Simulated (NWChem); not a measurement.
```tsv
	SMILES	formula	geometry optimised at
A	C[S][Mg][SiH3]	CH6MgSSi	PBE0/def2-SVP
B	S(C)[Se]F	CH3FSSe	B3LYP/6-31G* (spherical d)
C	[OH][Sn]([OH])([Cl])[Cl]	SnH2O2Cl2	PBE-D3(BJ)/def2-SVP
D	[OH][SnH3]	SnH4O	PBE-D3(BJ)/def2-SVP
```

Question: Rank by dipole moment, lowest first, as NWChem gives it at PBE/def2-SVP; def2 core potentials past Kr. Flexible species stand in one conformer each, which need not be the lowest.

Answer: A (1.29 D), D (1.66 D), C (2.06 D), B (2.54 D)
